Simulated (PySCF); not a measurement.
Gas-phase reaction: CClF3 + Cl2 → CCl3F + 2 F

Method: PySCF energies plus ideal-gas RRHO corrections (1 bar). 'Table' is the NASA 1993 thermochemical table (part measured, part estimated). † marks an energy on the PBE0/def2-TZVP geometry and frequencies; other levels use their own. MP2 and CCSD(T) freeze the core. 6-31G* has spherical d functions here. Open shells (unrestricted): F (multiplicity 2, electronic degeneracy 6); the rest are closed-shell singlets. Spin-orbit splitting is ignored; it lowers the true energy and changes the entropy of F. B3LYP is the form with VWN-RPA correlation. MP2 isn't extrapolated to the basis-set limit; its ΔH°(298 K) is 563.7 kJ in def2-SVP and 592.0 kJ in def2-TZVPP. CCSD(T) isn't extrapolated to the basis-set limit; its ΔH°(298 K) is 537.1 kJ in def2-SVP and 561.5 kJ in def2-TZVPP. The harmonic model lacks anharmonicity and excited electronic states, which grow with temperature; levels with a mode under 35 cm⁻¹ are left out. The table's entry may be an old estimate for CClF3, CCl3F (not checked at source).

```csv
level,"ΔH°(298 K), kJ",minus table,"ΔG°(600 K), kJ"
table,581.8,-,508.0
B3LYP/6-31G*,597.4,15.6,522.5
B3LYP/def2-TZVP†,583.8,2.0,508.5
BLYP/def2-TZVP†,605.8,24.0,530.5
CCSD(T)/def2-TZVPP†,561.5,-20.3,486.2
HF/def2-TZVP†,353.0,-228.8,277.6
M06-2X/def2-TZVP†,589.4,7.6,514.1
MP2/def2-SVP†,563.7,-18.1,488.4
PBE0/def2-QZVP†,579.1,-2.7,503.7
```
